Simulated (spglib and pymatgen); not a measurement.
## VAg$_{3}$O$_{4}$ in C2/c

```cif
data_Ag12O16V4
_chemical_formula_sum 'V4 Ag12 O16'
_space_group_name_H-M_alt 'C2/c'
_space_group_IT_number 15
_space_group_name_Hall '-C 2yc'
_cell_length_a 10.01948
_cell_length_b 5.00383
_cell_length_c 10.18315
_cell_angle_alpha 90.000
_cell_angle_beta 115.234
_cell_angle_gamma 90.000
loop_
_atom_site_label
_atom_site_type_symbol
_atom_site_symmetry_multiplicity
_atom_site_Wyckoff_symbol
_atom_site_fract_x
_atom_site_fract_y
_atom_site_fract_z
_atom_site_occupancy
V1 V 4 e 0.00000 0.54494 0.25000 1
Ag1 Ag 8 f 0.23926 0.45423 0.09506 1
Ag2 Ag 4 a 0.00000 0.00000 0.00000 1
O1 O 8 f 0.37933 0.24497 0.29041 1
O2 O 8 f 0.09526 0.34113 0.39726 1
```

How many optical modes are there at Γ, of which symmetry, and which show in IR and Raman spectra?

Point group 2/m, 16 atoms in the primitive cell, 48 modes. Γ = 10Ag + 11Bg + 13Au + 14Bu. Acoustic: Au + 2Bu. IR active: 12Au + 12Bu. Raman active: 10Ag + 11Bg. Silent: none. (Labels as in phonopy's character tables, standard setting.)

Coordinates from mp-18889 of the Materials Project (computed, not measured). Analysis: spglib and pymatgen, 0.01 Å.
